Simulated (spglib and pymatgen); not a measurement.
Ho(Ge2Rh3)2 structure problem

A powder of Ho(Ge$_{2}$Rh$_{3}$)$_{2}$ is hexagonal.

Simulated powder pattern, Cu Kα, λ = 1.54184 Å (kinematic, ideal powder, no thermal factors, no anomalous dispersion; the 18 strongest lines at most, above 1 %, up to 2θ = 90°):

```
2θ (°)  I/Imax (%)
------  ----------
28.83          5.4
34.40           26
37.42          100
38.45           34
43.85          7.8
45.47           29
47.75           24
50.26           14
51.08           26
58.98          8.4
62.90           15
65.01          5.9
70.76          7.7
72.51           18
76.97          5.2
80.59          5.4
81.74           10
82.02          9.8
```

**Question.** Assign Miller indices and find the cell.

**Answer.** Centring P, a = b = 7.153 Å, c = 3.809 Å, α = β = 90.00°, γ = 120.00°. Lines: 28.83° (2 0 -2 0), 34.40° (1 1 -2 1), 37.42° (2 0 -2 1), 38.45° (2 1 -3 0), 43.85° (3 0 -3 0), 45.47° (2 1 -3 1), 47.75° (0002), 50.26° (3 0 -3 1), 51.08° (2 2 -4 0), 58.98° (3 1 -4 1), 62.90° (2 1 -3 2), 65.01° (4 0 -4 1), 70.76° (3 2 -5 1), 72.51° (2 2 -4 2), 76.97° (5 0 -5 0), 80.59° (3 3 -6 0), 81.74° (5 0 -5 1), 82.02° (2 0 -2 3). The structure behind the pattern has space group P-6m2 (No. 187); the lines alone need not fix it.

Structure: Materials Project mp-1095528, relaxed with DFT. By spglib and pymatgen, symprec 0.01 Å.
